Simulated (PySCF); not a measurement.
Gas-phase reaction: 2 SiCl4 + 6 CCl2 ⇌ Si2C + 5 CCl4

Method: PySCF energies (xtb for GFN2) plus ideal-gas RRHO corrections (1 bar). 'Table' is the NASA 1993 thermochemical table (part measured, part estimated). † marks an energy on the PBE0/def2-TZVP geometry and frequencies; other levels use their own. CCSD(T) freezes the core. 6-31G* has spherical d functions here. All species are closed-shell singlets. B3LYP is the form with VWN-RPA correlation. CCSD(T) isn't extrapolated to the basis-set limit. The table's entry may be an old estimate for SiCl4, CCl2, Si2C (not checked at source). Warning, large T1 diagnostic: CCl2, Si2C (CCSD(T)/def2-SVP†). Warning, point group unlike the PBE0 one: Si2C (B3LYP/6-31G*, GFN2-xTB, HF/6-31G*).

```tsv
level	ΔH°(298 K), kJ
table	-48.9
B3LYP/6-31G*	(withheld)
CCSD(T)/def2-SVP†	(withheld)
GFN2-xTB	-18.5
HF/6-31G*	(withheld)
r2SCAN/def2-TZVP†	100.4
LDA/def2-TZVP†	-184.0
ωB97X-V/def2-TZVP†	(withheld)
```

**Question.** Complete the blanks.

**Answer.** 
- B3LYP/6-31G*, ΔH°(298 K), kJ: 0.6
- CCSD(T)/def2-SVP†, ΔH°(298 K), kJ: -51.0
- HF/6-31G*, ΔH°(298 K), kJ: 181.8
- ωB97X-V/def2-TZVP†, ΔH°(298 K), kJ: 39.4
